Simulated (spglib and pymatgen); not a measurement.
Simulated powder pattern, Cu Kα1, λ = 1.54056 Å (kinematic, ideal powder, no thermal factors, no anomalous dispersion; the 14 strongest lines at most, above 1 %, up to 2θ = 90°):

```
2θ (°)  I/Imax (%)
------  ----------
7.93            52
9.94            32
12.38          100
23.55           63
24.92           39
27.43           89
29.42           35
30.71           56
32.68           49
32.75           70
41.59           31
42.48           30
43.81           39
44.89           28
```

Q: To which candidate does the pattern belong?
A) Rb3Cu2(BiS2)5, Pnnm (No. 58), a = 14.7920 Å, b = 18.0288 Å, c = 4.0804 Å, α = β = γ = 90.00°
B) K3Cu2(BiS2)5, Pnnm (No. 58), a = 14.2829 Å, b = 17.7883 Å, c = 4.0348 Å, α = β = γ = 90.00°
C) KEu2CuS6, Fddd, origin choice 1 (No. 70), a = 8.2624 Å, b = 10.8208 Å, c = 42.6383 Å, α = β = γ = 90.00°
D) K3Nb2Cu3S8, C2/c (No. 15), a = 23.8547 Å, b = 5.5736 Å, c = 14.5235 Å, α = γ = 90.00°, β = 120.33°

A: B, K3Cu2(BiS2)5, Pnnm (No. 58), a = 14.2829 Å, b = 17.7883 Å, c = 4.0348 Å, α = β = γ = 90.00°

Other candidates: K3Nb2Cu3S8, DFT-relaxed, Materials Project mp-581419; Rb3Cu2(BiS2)5, DFT-relaxed, Materials Project mp-555113; KEu2CuS6, DFT-relaxed, Materials Project mp-680171.

Coordinates from mp-556522 of the Materials Project (computed, not measured). Analysis: spglib and pymatgen, 0.01 Å.
